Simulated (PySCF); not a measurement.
Gas-phase reaction: 3 BH3 + 2 N2 ⇌ 3 HBNH + NH3

Method: PySCF energies plus ideal-gas RRHO corrections (1 bar). † marks an energy on the PBE0/def2-TZVP geometry and frequencies. CCSD(T) freezes the core. All species are closed-shell singlets. HBNH: computed as isolated molecules; such fragments, hydroxides, amides, oligomers or adducts are transient or little studied in the gas. CCSD(T) isn't extrapolated to the basis-set limit.

BLYP/def2-TZVP† gives ΔH°(298 K) = -208 kJ.

**Question.** What do M06-2X/def2-TZVP†, CCSD(T)/def2-SVP†, PBE/def2-TZVP† give?

**Answer.** M06-2X/def2-TZVP†: -196 kJ; CCSD(T)/def2-SVP†: -150 kJ; PBE/def2-TZVP†: -253 kJ. For scale, ΔH°(298 K) is -208 kJ at this level, -203 kJ at ωB97M-V/def2-TZVP†, and runs from -465 to 47 kJ over the 20 levels computed.
